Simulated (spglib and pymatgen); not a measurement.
CsNiCl3: a form to analyse

Input:

```cif
data_Cl6Cs2Ni2
_chemical_formula_sum 'Cs2 Ni2 Cl6'
_space_group_name_H-M_alt 'P 1'
_space_group_IT_number 1
_cell_length_a 7.20878
_cell_length_b 7.20878
_cell_length_c 5.94015
_cell_angle_alpha 90.000
_cell_angle_beta 90.000
_cell_angle_gamma 120.000
loop_
_space_group_symop_operation_xyz
  'x, y, z'
loop_
_atom_site_label
_atom_site_type_symbol
_atom_site_fract_x
_atom_site_fract_y
_atom_site_fract_z
_atom_site_occupancy
Cs1 Cs 0.66667 0.33333 0.25000 1
Cs2 Cs 0.33333 0.66667 0.75000 1
Ni1 Ni 0.00000 0.00000 0.50000 1
Ni2 Ni 0.00000 0.00000 0.00000 1
Cl1 Cl 0.84795 0.69590 0.75000 1
Cl2 Cl 0.15205 0.30410 0.25000 1
Cl3 Cl 0.15205 0.84795 0.25000 1
Cl4 Cl 0.84795 0.15205 0.75000 1
Cl5 Cl 0.30410 0.15205 0.75000 1
Cl6 Cl 0.69590 0.84795 0.25000 1
```

**Question.** Determine the space group and list the independent atoms.

**Answer.** Hexagonal, point group 6/mmm, Pearson symbol hP10; the primitive cell holds 10 atoms. Sites, in one of the equivalent choices of origin:

Space group P6₃/mmc (No. 194); a = b = 7.209 Å, c = 5.940 Å, α = β = 90.00°, γ = 120.00°

```csv
atom,site,symmetry,x,y,z
Cs,2d,-6m2,0.6667,0.3333,0.2500
Ni,2a,-3m.,0.0000,0.0000,0.0000
Cl,6h,mm2,0.1520,0.3041,0.2500
```

The structure is the DFT-relaxed one (GGA, GGA+U or r2SCAN) of Materials Project entry mp-22950. Analysis: spglib and pymatgen, 0.01 Å.
